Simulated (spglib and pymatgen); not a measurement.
**Bi2Rh in P2₁/c**

Space group P2₁/c (No. 14); a = 6.9489 Å, b = 6.8603 Å, c = 7.0064 Å, α = γ = 90.00°, β = 116.98°

```csv
atom,site,symmetry,x,y,z
Bi,4e,1,0.1467,0.3590,0.3724
Bi,4e,1,0.6531,0.1417,0.3289
Rh,4e,1,0.2710,0.0007,0.2856
```

Generate every atomic position in the conventional cell.

12 atoms, in fractional coordinates:

| atom | x | y | z |
|---|---|---|---|
| Bi | 0.1467 | 0.1410 | 0.8724 |
| Bi | 0.1467 | 0.3590 | 0.3724 |
| Bi | 0.8533 | 0.6410 | 0.6276 |
| Bi | 0.8533 | 0.8590 | 0.1276 |
| Bi | 0.3469 | 0.6417 | 0.1711 |
| Bi | 0.3469 | 0.8583 | 0.6711 |
| Bi | 0.6531 | 0.1417 | 0.3289 |
| Bi | 0.6531 | 0.3583 | 0.8289 |
| Rh | 0.2710 | 0.0007 | 0.2856 |
| Rh | 0.2710 | 0.4993 | 0.7856 |
| Rh | 0.7290 | 0.5007 | 0.2144 |
| Rh | 0.7290 | 0.9993 | 0.7144 |

The structure is the DFT-relaxed one (GGA, GGA+U or r2SCAN) of Materials Project entry mp-23217. Worked out with spglib and pymatgen to 0.01 Å.
